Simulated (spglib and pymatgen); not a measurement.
# ErCuPb in P6₃/mmc

Space group P6₃/mmc (No. 194); a = b = 4.624 Å, c = 7.222 Å, α = β = 90.00°, γ = 120.00°

```tsv
atom	site	symmetry	x	y	z
Er	2a	-3m.	0.0000	0.0000	0.0000
Cu	2c	-6m2	0.3333	0.6667	0.2500
Pb	2d	-6m2	0.6667	0.3333	0.2500
```

In a 2×2×2 supercell of the conventional cell, repeated periodically, the Cu atom at (0.3333, 0.6667, 0.2500) of the first cell is removed; no atom relaxes.

Give the symmetry of the changed crystal and its independent sites.

Hexagonal, point group -6m2 (order 12, from 24), Pearson symbol hP47. Sites in one of the equivalent settings:

Space group P-6m2 (No. 187); a = 9.2473 Å, b = 9.2473 Å, c = 14.4442 Å, α = 90.00°, β = 90.00°, γ = 120.00°

```tsv
atom	site	symmetry	x	y	z
Er	6n	.m.	0.3333	0.1667	0.1250
Er	6n	.m.	0.3333	0.1667	0.3750
Er	2h	3m.	0.3333	0.6667	0.1250
Er	2h	3m.	0.3333	0.6667	0.3750
Cu	6n	.m.	0.1667	0.3333	0.2500
Cu	2i	3m.	0.6667	0.3333	0.2500
Cu	1b	-6m2	0.0000	0.0000	0.5000
Cu	3j	mm2	0.0000	0.5000	0.0000
Cu	3k	mm2	0.5000	0.5000	0.5000
Pb	3j	mm2	0.1667	0.3333	0.0000
Pb	3k	mm2	0.1667	0.3333	0.5000
Pb	1e	-6m2	0.6667	0.3333	0.0000
Pb	1f	-6m2	0.6667	0.3333	0.5000
Pb	2g	3m.	0.0000	0.0000	0.2500
Pb	6n	.m.	0.5000	0.5000	0.2500
```

Coordinates from mp-1077463 of the Materials Project (computed, not measured). By spglib and pymatgen, symprec 0.01 Å.
